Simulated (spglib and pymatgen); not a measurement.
```cif
data_Nd8O24W4
_chemical_formula_sum 'Nd8 W4 O24'
_space_group_name_H-M_alt 'P212121'
_space_group_IT_number 19
_space_group_name_Hall 'P 2ac 2ab'
_cell_length_a 5.39616
_cell_length_b 9.31676
_cell_length_c 10.19966
_cell_angle_alpha 90.000
_cell_angle_beta 90.000
_cell_angle_gamma 90.000
loop_
_atom_site_label
_atom_site_type_symbol
_atom_site_symmetry_multiplicity
_atom_site_Wyckoff_symbol
_atom_site_fract_x
_atom_site_fract_y
_atom_site_fract_z
_atom_site_occupancy
Nd1 Nd 4 a 0.02490 0.39590 0.03730 1
Nd2 Nd 4 a 0.03070 0.28100 0.63090 1
W1 W 4 a 0.04210 0.00410 0.14870 1
O1 O 4 a 0.24790 0.08970 0.50990 1
O2 O 4 a 0.22040 0.38970 0.43530 1
O3 O 4 a 0.93260 0.14980 0.02460 1
O4 O 4 a 0.31540 0.13680 0.75950 1
O5 O 4 a 0.17050 0.54980 0.21390 1
O6 O 4 a 0.30760 0.13570 0.17830 1
```

Task: With the formal charges Nd +3, W +6, O -2, give the electrostatic site potentials and the Ewald energy per formula unit.

Result: Ewald energy -417.49 eV per Nd2WO6 (-40282 kJ/mol). Potentials: Nd (4a at 0.025, 0.396, 0.037) -30.00 V, Nd (4a at 0.031, 0.281, 0.631) -30.62 V, W (4a) -60.12 V, O (4a at 0.248, 0.090, 0.510) 24.50 V, O (4a at 0.220, 0.390, 0.435) 24.22 V, O (4a at 0.933, 0.150, 0.025) 23.97 V, O (4a at 0.315, 0.137, 0.760) 24.52 V, O (4a at 0.170, 0.550, 0.214) 24.90 V, O (4a at 0.308, 0.136, 0.178) 24.08 V (zero of potential: the cell average). This is the point-charge term alone, without repulsion, polarisation or covalency.

Coordinates from mp-18057 of the Materials Project (computed, not measured). Worked out with spglib and pymatgen to 0.01 Å.
